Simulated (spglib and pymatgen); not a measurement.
## Na$_{2}$Eu$_{2}$Ti$_{3}$O$_{10}$: a form to analyse

A powder of Na₂Eu₂Ti₃O₁₀ is tetragonal.

Simulated powder pattern, Cu Kα, λ = 1.54184 Å (kinematic, ideal powder, no thermal factors, no anomalous dispersion; the 18 strongest lines at most, above 1 %, up to 2θ = 90°):

```tsv
2θ (°)	I/Imax (%)
6.18	100
12.38	12
18.61	6.2
23.24	12
27.87	23
31.88	57
32.80	32
37.97	13
41.61	14
44.33	11
47.06	22
50.84	5.8
55.58	6.5
56.22	13
57.97	21
66.64	12
68.75	6.2
85.54	5.5
```

### Question
Assign Miller indices and find the cell.

### Answer
Centring I, a = b = 3.8619 Å, c = 28.6094 Å, α = β = γ = 90.00°. Lines: 6.18° (002), 12.38° (004), 18.61° (006), 23.24° (101), 27.87° (105), 31.88° (107), 32.80° (110), 37.97° (116), 41.61° (118), 44.33° (0 0 14), 47.06° (200), 50.84° (1 1 12), 55.58° (215), 56.22° (1 1 14), 57.97° (217), 66.64° (2 0 14), 68.75° (220), 85.54° (2 2 14). The structure behind the pattern has space group I4/mmm (No. 139); the lines alone need not fix it.

Coordinates from mp-14996 of the Materials Project (computed, not measured). Analysis: spglib and pymatgen, 0.01 Å.
